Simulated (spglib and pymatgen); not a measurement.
This cell was written in a non-standard basis with a shifted origin.

```
Ba3ZnRu2O9
1.0
    7.97465    -5.75421    10.56280
    6.80309   -11.12279     8.52270
   13.83931     2.53235    10.64932
Ba O Ru Zn
6 18 4 2
Cartesian
  7.16035  -5.98625   8.63293
 15.81423  -8.05772  17.53484
  4.60879  -4.14514   5.25326
 15.05755  -3.33902  13.97212
 11.82690  -5.18062  12.25344
 20.48063  -7.25211  21.15524
 12.14481  -7.55114  13.98837
 15.35870 -10.73451  16.42034
 17.53713 -10.34827  18.25259
 14.55868 -14.45940  18.26167
 18.13826  -7.59366  19.29936
  9.50265  -5.64465  10.48870
 15.49610  -5.68717  15.79970
 11.57439 -10.16504  12.99506
 19.88539  -9.90156  20.04912
 18.65340  -4.04589  17.57662
 16.90688 -14.01277  20.05820
 18.12339  -6.47464  16.65368
 11.91652 -12.55291  14.76200
 11.11072  -7.87224  11.32765
 22.82681  -6.66006  22.86077
 14.89497  -8.44179  14.75292
 22.18528  -9.59985  21.74363
 22.52755 -11.80805  23.54879
 18.53394  -5.84745  18.57676
 17.00424  -4.74368  16.55060
  9.10705  -7.39092  11.21142
 10.63674  -8.49469  13.23757
 13.82056  -6.61917  14.89414
  9.83324  -3.74206   9.61274
```

Question: Determine the space group and list the independent atoms.

Answer: Hexagonal, point group 6/mmm, Pearson symbol hP30; the primitive cell holds 30 atoms. Sites, in one of the equivalent choices of origin:

Space group P6₃/mmc (No. 194); a = 5.861 Å, b = 5.861 Å, c = 14.432 Å, α = 90.00°, β = 90.00°, γ = 120.00°

```csv
atom,site,symmetry,x,y,z
Ba,4f,3m.,0.6667,0.3333,0.0900
Ba,2b,-6m2,0.0000,0.0000,0.2500
Zn,2a,-3m.,0.0000,0.0000,0.0000
Ru,4f,3m.,0.3333,0.6667,0.1541
O,12k,.m.,0.1710,0.3421,0.0843
O,6h,mm2,0.0317,0.5159,0.2500
```

Coordinates from mp-17137 of the Materials Project (computed, not measured). By spglib and pymatgen, symprec 0.01 Å.
